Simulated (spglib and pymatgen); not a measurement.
# NdFeCoSi2 structure problem

```
NdFeCoSi2
1.0
   -1.99272     1.99272     4.90505
    1.99272    -1.99272     4.90505
    1.99272     1.99272    -4.90505
Nd Fe Co Si
1 1 1 2
Direct
  0.00000   0.00000   0.00000
  0.75000   0.25000   0.50000
  0.25000   0.75000   0.50000
  0.63641   0.63641   0.00000
  0.36359   0.36359   0.00000
```

Compute the reciprocal basis b1, b2, b3 (a_i·b_j = 2π δ_ij).

rows in 1/Å:
```
0.0000  1.5765  0.6405
1.5765  0.0000  0.6405
1.5765  1.5765  0.0000
```

Zone volume 3.184 Å⁻³.

How many irreducible k-points remain of a Γ-centred 8×8×8 mesh, with time reversal?

59 of 512.

Which high-symmetry points and path would a band plot use?

This is not unique; one that fits is the path of Hinuma et al. (seekpath, lattice type tI2): Γ–X, X–P, P–N, N–Γ, Γ–M, M–S, S_0–Γ, X–R, G–M.

```json
[
 {"point": "Γ", "k1": "0.0000", "k2": "0.0000", "k3": "0.0000"},
 {"point": "X", "k1": "0.0000", "k2": "0.0000", "k3": "0.5000"},
 {"point": "P", "k1": "0.2500", "k2": "0.2500", "k3": "0.2500"},
 {"point": "N", "k1": "0.0000", "k2": "0.5000", "k3": "0.0000"},
 {"point": "M", "k1": "0.5000", "k2": "0.5000", "k3": "-0.5000"},
 {"point": "S", "k1": "0.2913", "k2": "0.7087", "k3": "-0.2913"},
 {"point": "S_0", "k1": "-0.2913", "k2": "0.2913", "k3": "0.2913"},
 {"point": "R", "k1": "-0.0825", "k2": "0.0825", "k3": "0.5000"},
 {"point": "G", "k1": "0.5000", "k2": "0.5000", "k3": "-0.0825"}
]
```

Structure: Materials Project mp-1220157, relaxed with DFT. (spglib and pymatgen; tolerance 0.01 Å.)
